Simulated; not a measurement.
Someone proposes this structure and relaxes it. [Al(Me)3]+ (intended: bonds 3 Al–C, 9 C–H), positions of Al1 and C10 exchanged.

```xyz
13

Al     1.5608    -0.2684     1.2087
C     -1.4009    -1.4198    -0.1546
H     -1.1353    -2.1802    -0.8964
H     -2.3739    -1.0209    -0.4616
H     -1.5584    -1.9575     0.7867
C     -0.1679     1.6914    -1.0487
H      0.6170     1.7824    -1.8069
H     -0.0843     2.5866    -0.4229
H     -1.1232     1.7637    -1.5797
C     -0.0080     0.0022     0.0039
H      1.9816     0.6788     1.5633
H      2.3803    -0.7982     0.7118
H      1.3121    -0.8601     2.0964
```
Charge +1, spin multiplicity 2.

Q: Describe the outcome of relaxing it with B3LYP (VWN5)/def2-TZVP, unrestricted as run.

A: After 33 energy evaluations the energy has fallen by 1688.0 kJ/mol and it ends as a unit of C3H7Al + H2 held by a long Al1···H11 bond of 2.13 Å (total charge +1); an H2 unit (H11–H13 0.76 Å) sits side-on at Al1. Against the start: No longer counted as bonds: Al1–H11 (1.10 → 2.13 Å), Al1–H13 (1.10 → 2.14 Å). Newly counted as bonds: C2–C10 (2.00 → 1.49 Å), C6–C10 (2.00 → 1.50 Å), H11–H13 (1.76 → 0.76 Å). The end point (Cs): minimum.

Final geometry:
```xyz
13

Al     1.6479     0.0495     0.5378
C     -1.2855    -0.5694     0.2459
H     -1.6926    -1.1858    -0.5657
H     -2.0763     0.1470     0.5025
H     -1.1297    -1.2164     1.1096
C     -0.2490     1.0530    -1.4145
H      0.6546     1.5735    -1.7358
H     -1.0151     1.8098    -1.2032
H     -0.6236     0.4731    -2.2675
C     -0.0730     0.1584    -0.2262
H      0.9748    -1.3239     2.0251
H      3.1603     0.3028     0.7696
H      1.7068    -1.2716     2.2224
```

Another start of this set ends 138.0 kJ/mol lower at this level (the intended structure, bonds 3 Al–C, 9 C–H; Cs). At the end point <S²> = 0.75. Which piece holds the charge and spin is not read from the run. Bonds are judged by distance (1.2 times the sum of covalent radii, 1.32 for bridging hydrogen, 1.5 where pieces are held stiffly; atoms across a flat four-ring of two O, N, S or halogen bridges, and doubly bridged s-block atoms, are not joined).

The first relaxation and Hessian took around 10 core-minutes (rough).
